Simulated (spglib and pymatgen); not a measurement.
**BaWO₄ in I4₁/a**

```cif
data_Ba4O16W4
_chemical_formula_sum 'Ba4 W4 O16'
_space_group_name_H-M_alt 'I41/a :1'
_space_group_IT_number 88
_space_group_name_Hall 'I 4bw -1bw'
_cell_length_a 5.66673
_cell_length_b 5.66673
_cell_length_c 12.73853
_cell_angle_alpha 90.000
_cell_angle_beta 90.000
_cell_angle_gamma 90.000
loop_
_space_group_symop_operation_xyz
  'x, y, z'
  '-y, x+1/2, z+1/4'
  '-x+1/2, -y+1/2, z+1/2'
  'y+1/2, -x, z+3/4'
  '-x, -y+1/2, -z+1/4'
  'y, -x, -z'
  'x+1/2, y, -z+3/4'
  '-y+1/2, x+1/2, -z+1/2'
  'x+1/2, y+1/2, z+1/2'
  '-y+1/2, x, z+3/4'
  '-x, -y, z'
  'y, -x+1/2, z+1/4'
  '-x+1/2, -y, -z+3/4'
  'y+1/2, -x+1/2, -z+1/2'
  'x, y+1/2, -z+1/4'
  '-y, x, -z'
loop_
_atom_site_label
_atom_site_type_symbol
_atom_site_symmetry_multiplicity
_atom_site_Wyckoff_symbol
_atom_site_fract_x
_atom_site_fract_y
_atom_site_fract_z
_atom_site_occupancy
Ba1 Ba 4 b 0.00000 0.00000 0.50000 1
W1 W 4 a 0.00000 0.00000 0.00000 1
O1 O 16 f 0.23075 0.37451 0.17140 1
```

Problem. State what symmetry allows for the dielectric, piezoelectric and elastic tensors.

Solution. 
| Quantity | Value |
|---|---|
| Point group | 4/m |
| Centre of inversion | yes |
| Chiral (Sohncke) group | no |
| Spontaneous polarisation | forbidden |
| Dielectric tensor | 2 independent; non-zero ε11, ε22, ε33 |
| Piezoelectric tensor | all zero |
| Elastic tensor | 7 independent; non-zero C11, C12, C13, C16, C22, C23, C26, C33, C44, C55, C66 |

(Cartesian frame: a along x, b in the xy plane; Voigt indices.)

The structure is the DFT-relaxed one (GGA, GGA+U or r2SCAN) of Materials Project entry mp-19048. Analysis: spglib and pymatgen, 0.01 Å.
